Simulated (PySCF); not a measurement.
Gas-phase reaction: InH3 + 3 CH2NH → In(CH3)3.NH3 + 2 N

Method: PySCF energies plus ideal-gas RRHO corrections (1 bar). † marks an energy on the PBE0/def2-TZVP geometry and frequencies; other levels use their own. MP2 and CCSD(T) freeze the core. Open shells (unrestricted): N (multiplicity 4); the rest are closed-shell singlets. B3LYP is the form with VWN-RPA correlation. In: scalar-relativistic def2 core potential, no spin-orbit coupling. Adducts (In(CH3)3.NH3) have no counterpoise correction, and HF, PBE, BLYP, B3LYP and PBE0 lack dispersion. InH3, CH2NH, In(CH3)3.NH3: computed as isolated molecules; such fragments, hydroxides, amides, oligomers or adducts are transient or little studied in the gas. MP2 isn't extrapolated to the basis-set limit. CCSD(T) isn't extrapolated to the basis-set limit.

```
level               ΔH°(298 K), kJ
------------------  --------------
B3LYP/def2-TZVP†                 ?
BLYP/def2-TZVP†                592
CCSD(T)/def2-SVP†                ?
M06-2X/def2-TZVP†                ?
MP2/def2-SVP†                  376
PBE0/def2-SVP†                 460
PBE0/def2-TZVP                   ?
r2SCAN/def2-TZVP†              429
ωB97M-V/def2-TZVP†             469
ωB97X-V/def2-TZVP†             466
```

Task: Complete the blanks.

Result: 
- B3LYP/def2-TZVP†, ΔH°(298 K), kJ: 521
- CCSD(T)/def2-SVP†, ΔH°(298 K), kJ: 380
- M06-2X/def2-TZVP†, ΔH°(298 K), kJ: 431
- PBE0/def2-TZVP, ΔH°(298 K), kJ: 461
